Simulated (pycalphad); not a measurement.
An equivalent pycalphad script:

```python
from pycalphad import Database, equilibrium, calculate, variables as v
import numpy as np
db = Database('COST507.tdb')
comps = ['CU', 'CR', 'VA']
phases = ['BCC_A2', 'FCC_A1', 'LIQUID']
eq = equilibrium(db, comps, phases, {v.X('CR'): 0.0144, v.T: np.arange(2250, 499, -40), v.P: 101325, v.N: 1}, output=['HM', 'SM'])
```

All values are pycalphad results on the COST 507 light-alloy database (1999) (1 atm), not direct measurements. The database dates from 1999; later assessments differ in places, in temperatures and in the compounds included. Phase fractions are per mole of atoms. Diffusion is slow at the low end, where real alloys seldom reach equilibrium.

Results at three of the temperatures:

```
T = 2090.00 K, P = 101325 Pa, N = 1 mol of atoms
G = -138476 J/mol, H = 66456 J/mol, S = 98.05 J/(mol K)  (SER reference)
chemical potentials (J/mol): Cu -138260, Cr -153295
phase             fraction      x(Cu)      x(Cr)
LIQUID              1.0000     0.9856     0.0144
```

```
T = 1610.00 K, P = 101325 Pa, N = 1 mol of atoms
G = -93304 J/mol, H = 51293 J/mol, S = 89.81 J/(mol K)  (SER reference)
chemical potentials (J/mol): Cu -93331, Cr -91427
phase             fraction      x(Cu)      x(Cr)
LIQUID              1.0000     0.9856     0.0144
```

```
T = 1250.00 K, P = 101325 Pa, N = 1 mol of atoms
G = -63321 J/mol, H = 26508 J/mol, S = 71.86 J/(mol K)  (SER reference)
chemical potentials (J/mol): Cu -63491, Cr -51669
phase             fraction      x(Cu)      x(Cr)
FCC_A1              0.9896     0.9959     0.0041
BCC_A2              0.0104   3.46e-09     1.0000
```

Changes of the phase set, refined by bisection:

```
T (K)     phases above  phases below
--------  ------------  ------------
1344 ± 6        liquid     bcc + fcc
```

FCC_A1 is fcc; BCC_A2 is bcc.
